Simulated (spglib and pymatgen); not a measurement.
An unreduced description of a crystal follows.

```xyz
22
Lattice="0.0000 4.8703 4.8703 9.7405 9.7405 9.7405 4.8703 4.8703 0.0000" Properties=species:S:1:pos:R:3 pbc="T T T"
Ge     6.1375     7.4996     6.3688
Ge     8.5727     9.9347     6.3688
Ge     1.2673     5.0644     3.9337
Ge     8.5727    12.3698     8.8040
In     3.7024     5.0644     1.4986
In     3.7024     7.4996     3.9337
In     1.2673     2.6293     1.4986
In     6.1375     9.9347     8.8040
O      7.3551    11.6021    10.0215
O      2.4849     3.8469     3.1660
O      7.3551     8.7171     7.1366
O      4.9200     8.2673     7.5864
O      9.7902    11.1522     9.5717
O      7.8049    11.1522     7.5864
O      9.3404    13.5874    10.0215
O     12.2254    13.5874    10.0215
O      4.9200     6.2820     2.7161
O      4.9200     6.2820     5.6011
O     11.7755    16.0225    12.4566
O      2.4849     5.8322     5.1513
O      5.3698     8.7171     5.1513
O      9.7902    14.0372    12.4566
```

**Question.** What is the symmetry of this crystal? Give space group, standard cell and sites.

**Answer.** Cubic, point group m-3m, Pearson symbol cF88; the primitive cell holds 22 atoms. Sites, in one of the equivalent choices of origin:

Space group Fd-3m, origin choice 1 (No. 227); a = b = c = 9.7405 Å, α = β = γ = 90.00°

```csv
atom,site,symmetry,x,y,z
In,16c,.-3m,0.1250,0.1250,0.1250
Ge,16d,.-3m,0.6250,0.6250,0.6250
O,8a,-43m,0.0000,0.0000,0.0000
O,48f,2.mm,0.0000,0.0000,0.2962
```

Coordinates from mp-1190319 of the Materials Project (computed, not measured). Worked out with spglib and pymatgen to 0.01 Å.
